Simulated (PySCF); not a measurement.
Gas-phase reaction: GaBr3 + HBr ⇌ GaH + 2 Br2

Method: PySCF energies plus ideal-gas RRHO corrections (1 bar). † marks an energy on the PBE0/def2-TZVP geometry and frequencies; other levels use their own. MP2 freezes the core. 6-31G* has spherical d functions here. All species are closed-shell singlets. B3LYP is the form with VWN-RPA correlation. Br, Ga: all electrons, no relativistic terms. GaH: computed as isolated molecules; such fragments, hydroxides, amides, oligomers or adducts are transient or little studied in the gas. MP2 isn't extrapolated to the basis-set limit.

| level | ΔH°(298 K), kJ |
|---|---|
| B3LYP/6-31G* | ? |
| HF/6-31G* | ? |
| MP2/def2-TZVPP† | 696 |
| PBE/def2-TZVP† | 587 |
| PBE0/def2-QZVP† | 618 |
| ωB97M-V/def2-TZVP† | 620 |
| ωB97X-V/def2-TZVP† | ? |

Question: Fill in the missing entries.

Answer: 
- B3LYP/6-31G*, ΔH°(298 K), kJ: 570
- HF/6-31G*, ΔH°(298 K), kJ: 643
- ωB97X-V/def2-TZVP†, ΔH°(298 K), kJ: 637
